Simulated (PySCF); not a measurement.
Gas-phase reaction: 3 BH₂F + H + NH₂ ⇌ BF₃.NH₃ + B₂H₆

Energies from PySCF (xtb for GFN2), thermal terms from the rigid-rotor harmonic-oscillator model, ideal gas at 1 bar. † marks an energy on the PBE0/def2-TZVP geometry and frequencies; other levels use their own. CCSD(T) freezes the core. Open shells (unrestricted): H (multiplicity 2), NH₂ (multiplicity 2); the rest are closed-shell singlets. GFN2 has no spin-polarisation term. B3LYP is the form with VWN-RPA correlation. Adducts (BF₃.NH₃) have no counterpoise correction, and HF, PBE, BLYP, B3LYP and PBE0 lack dispersion. BH₂F, BF₃.NH₃: computed as isolated molecules; such fragments, hydroxides, amides, oligomers or adducts are transient or little studied in the gas. CCSD(T) isn't extrapolated to the basis-set limit; its ΔH°(298 K) is -679.3 kJ in def2-SVP and -690.9 kJ in def2-TZVPP. The harmonic model lacks anharmonicity and excited electronic states, which grow with temperature; levels with a mode under 35 cm⁻¹ are left out. Internal rotation in BF₃.NH₃ is treated as a harmonic vibration of one conformer, which makes the entropy rough.

ΔH° and ΔS° at 298 K: B3LYP/def2-TZVP† -652 kJ, -444 J/K; BLYP/def2-TZVP† -626 kJ, -444 J/K; CCSD(T)/def2-SVP† -679 kJ, -444 J/K; GFN2-xTB -657 kJ, -431 J/K; PBE0/def2-QZVP† -708 kJ, -444 J/K.

### Question
With the heat capacities included, give log10 K (1 bar) at 600, 1200, 1400, 1600, 2000 K from B3LYP/def2-TZVP†, BLYP/def2-TZVP†, CCSD(T)/def2-SVP†, GFN2-xTB, PBE0/def2-QZVP†.

### Answer
| T (K) | B3LYP/def2-TZVP† | BLYP/def2-TZVP† | CCSD(T)/def2-SVP† | GFN2-xTB | PBE0/def2-QZVP† |
|---|---|---|---|---|---|
| 600 | 33.5 | 31.2 | 35.8 | 34.6 | 38.3 |
| 1200 | 5.1 | 4.0 | 6.3 | 6.1 | 7.5 |
| 1400 | 1.2 | 0.2 | 2.2 | 2.1 | 3.2 |
| 1600 | -1.8 | -2.7 | -0.9 | -0.8 | 0.0 |
| 2000 | -5.9 | -6.6 | -5.2 | -4.9 | -4.5 |
